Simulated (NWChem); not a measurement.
|  | SMILES | formula | geometry optimised at |
|---|---|---|---|
| A | C=C(CC)Cl | C4H7Cl | B3LYP/6-31G* (spherical d) |
| B | [F][Al]([F])[CH]=C | C2H3AlF2 | PBE0/def2-SVP |
| C | [OH][Hf]([F])=[S] | HfHSOF | PBE0/def2-SVP |
| D | [OH2]->[AgH] | AgH3O | PBE-D3(BJ)/def2-SVP |

Question: Rank by dipole moment, lowest first, as NWChem gives it at BP86/def2-SVP; def2 core potentials past Kr. Flexible species stand in one conformer each, which need not be the lowest.

Answer: A (1.50 D), B (2.28 D), C (4.88 D), D (5.68 D)
